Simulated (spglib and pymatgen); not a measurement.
La₂MnVO₆ structure problem

This cell was written in a non-standard basis with a shifted origin.

```
La2MnVO6
1.0
    5.62648     5.70177     0.00000
    0.00690     5.70177     8.02530
   11.24606     0.00000    -8.02530
La Mn O V
4 2 12 2
Direct
  0.88154   0.22933   0.16101
  0.70570   0.31085   0.73963
  0.39434   0.21653   0.14531
  0.19290   0.32365   0.75533
  0.79362   0.27009   0.95032
  0.29362   0.27009   0.45032
  0.42049   0.67036   0.09029
  0.43497   0.90654   0.03477
  0.77531   0.81554   0.25607
  0.16675   0.86982   0.81035
  0.15227   0.63364   0.86587
  0.82377   0.46214   0.09037
  0.76347   0.07804   0.81027
  0.98743   0.26888   0.49585
  0.59981   0.27130   0.40479
  0.87021   0.88610   0.51959
  0.81193   0.72464   0.64457
  0.71703   0.65408   0.38105
  0.79362   0.27009   0.45032
  0.29362   0.27009   0.95032
```

Question: Determine the space group and list the independent atoms.

Answer: Monoclinic, point group 2/m, Pearson symbol mP20; the primitive cell holds 20 atoms. Sites, in one of the equivalent choices of origin:

Space group P2₁/c (No. 14); a = 5.6265 Å, b = 5.7018 Å, c = 9.7972 Å, α = γ = 90.00°, β = 125.00°

| atom | site | symmetry | x | y | z |
|---|---|---|---|---|---|
| La | 4e | 1 | 0.7421 | 0.4528 | 0.2514 |
| Mn | 2c | -1 | 0.0000 | 0.0000 | 0.5000 |
| V | 2b | -1 | 0.5000 | 0.5000 | 0.5000 |
| O | 4e | 1 | 0.1671 | 0.5271 | 0.2603 |
| O | 4e | 1 | 0.2619 | 0.1926 | 0.0467 |
| O | 4e | 1 | 0.3622 | 0.7222 | 0.0520 |

Coordinates from mp-560369 of the Materials Project (computed, not measured). Analysis: spglib and pymatgen, 0.01 Å.
